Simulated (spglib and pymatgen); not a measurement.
SmGeRu: a form to analyse

The cell below is in an arbitrary setting: basis, origin, orientation and order of atoms are not standard.

```xyz
6
Lattice="-6.3106 -0.5190 -2.1694 -6.9113 3.6751 -1.4253 -5.0088 0.3772 -6.1704" Properties=species:S:1:pos:R:3 pbc="T T T"
Ge   -11.7075     2.0351    -4.3638
Ge    -6.9351     0.7004    -5.4227
Ru    -6.3413     0.3547    -2.9944
Ru   -12.3013     2.3808    -6.7922
Sm   -10.0497     0.4442    -6.4935
Sm    -8.5928     2.2912    -3.2931
```

Q: Determine the space group and list the independent atoms.

A: Tetragonal, point group 4/mmm, Pearson symbol tP6; the primitive cell holds 6 atoms. Sites, in one of the equivalent choices of origin:

Space group P4/nmm, origin choice 1 (No. 129); a = b = 4.3018 Å, c = 6.6932 Å, α = β = γ = 90.00°

```tsv
atom	site	symmetry	x	y	z
Sm	2c	4mm	0.0000	0.5000	0.3092
Ge	2c	4mm	0.5000	0.0000	0.1972
Ru	2a	-4m2	0.0000	0.0000	0.0000
```

The structure is the DFT-relaxed one (GGA, GGA+U or r2SCAN) of Materials Project entry mp-1019109. By spglib and pymatgen, symprec 0.01 Å.
